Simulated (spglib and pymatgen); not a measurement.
Space group Pm-3m (No. 221); a = b = c = 4.887 Å, α = β = γ = 90.00°

```json
[
 {"atom": "Y", "site": "3c", "symmetry": "4/mm.m", "x": "0.0000", "y": "0.5000", "z": "0.5000"},
 {"atom": "Sn", "site": "1a", "symmetry": "m-3m", "x": "0.0000", "y": "0.0000", "z": "0.0000"},
 {"atom": "C", "site": "1b", "symmetry": "m-3m", "x": "0.5000", "y": "0.5000", "z": "0.5000"}
]
```

All Sn atoms are moved by 0.15 Å along [110], the rest is kept.

### Question
Give the symmetry of the changed crystal and its independent sites.

### Answer
Orthorhombic, point group mm2 (order 4, from 48), Pearson symbol oS10. (No energy is implied.) Sites in one of the equivalent settings:

Space group Amm2 (No. 38); a = 4.8869 Å, b = 6.9111 Å, c = 6.9111 Å, α = 90.00°, β = 90.00°, γ = 90.00°

```tsv
atom	site	symmetry	x	y	z
Y	4e	m..	0.5000	0.2500	0.2500
Y	2a	mm2	0.0000	0.0000	0.5000
Sn	2a	mm2	0.0000	0.0000	0.0217
C	2b	mm2	0.5000	0.0000	0.5000
```

Coordinates from mp-10608 of the Materials Project (computed, not measured). (spglib and pymatgen; tolerance 0.01 Å.)
